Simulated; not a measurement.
**Habitual settings against a tight run: CrB4 (P1, 10 atoms in the cell)**

Self-consistent single point.

```xyz
10
Lattice="4.7064 0.0000 0.0000 0.0000 5.4472 0.0000 0.0000 0.0000 2.8457" Properties=species:S:1:pos:R:3 pbc="T T T"
Cr     2.3679     2.6973     1.4269
Cr    -0.0262    -0.0134     0.0046
B      3.1223     4.7410     1.4626
B      1.5930     0.7009     1.3932
B      0.7451     3.4894    -0.0169
B      3.9298     2.0041    -0.0271
B      3.4163     0.9502     1.4363
B      1.3142     4.5145     1.4120
B      1.0824     1.7244     0.0148
B      3.6340     3.7041     0.0077
```

Computed with PBEsol, default PAW files made with PBE (plane waves).

Base settings: basis.ecutwfc = 30.9 Ry; kpoints.mp_grid.grid = 6 6 10; hamiltonian.xc = pbesol; hamiltonian.pseudopotentials = {kind: paw} (the program's default PAW files); scf.occupations.method = methfessel_paxton; scf.occupations.width = 0.01 Ry.

Tight run (finer mesh or higher cutoff; not a proven limit): basis.ecutwfc: 30.9 Ry → 43.4 Ry; kpoints.mp_grid.grid: 6 6 10 → 9 9 14; scf.convergence.dr2_threshold: default (1e-07 eV) → 1e-09 eV. It gave Fermi level (on the code's own zero) 14.03 eV; pressure -2.34 GPa; largest force (vector length) 1.501 eV/Å.

Quick runs, as changes from the base:
- A: the base itself
- B: basis.ecutwfc: 30.9 Ry → 18.4 Ry; kpoints.mp_grid.grid: 6 6 10 → 3 3 3; scf.convergence.dr2_threshold: default (1e-07 eV) → 0.001 eV
- C: basis.ecutwfc: 30.9 Ry → 21.7 Ry; kpoints.mp_grid.grid: 6 6 10 → 4 4 4
- D: basis.ecutwfc: 30.9 Ry → 15.4 Ry; kpoints.mp_grid.grid: 6 6 10 → 2 2 2; hamiltonian.xc: pbesol → lda [LDA (PW92)]
- E: basis.ecutwfc: 30.9 Ry → 18.4 Ry; kpoints.mp_grid.grid: 6 6 10 → 6 6 6; hamiltonian.xc: pbesol → lda [LDA (PW92)]
- F: basis.ecutwfc: 30.9 Ry → 15.4 Ry; kpoints.mp_grid.grid: 6 6 10 → 4 4 4; hamiltonian.xc: pbesol → lda [LDA (PW92)]

Dashes: energy of D, E, F, another energy zero.

† marks runs with another functional, U, potentials or spin treatment: their distance from the tight run is not a convergence error alone.

The count of work is k-points × plane waves × bands × iterations; it is no time. 

Pressures in the table are the program's without its Pulay estimate, at a fixed set of plane waves; the tight run's value above holds the estimate.

The starting cell comes from a database of computed structures (which also holds hypothetical and non-ambient phases and stackings), without a prior relaxation at this level. Its atoms were displaced at random from the sites of space group no. 58. Spin polarisation is off. In the base run, forces exceed 1 eV/Å.

```csv
run,energy less tight (meV/atom),pressure less tight (GPa),largest miss in a force vector (eV/Å),count of work / tight
A,1.5,-0.21,0.011,0.15
B,469.9,-52.14,0.249,0.0030
C,116.9,-16.21,0.071,0.020
D†,–,-141.89,0.851,0.0027
E†,–,-60.33,0.268,0.042
F†,–,-142.44,0.511,0.012
```

Among the runs at the tight run's level, the energy misses run from 1.5 to 469.9 meV/atom.

Keys are those of the program.
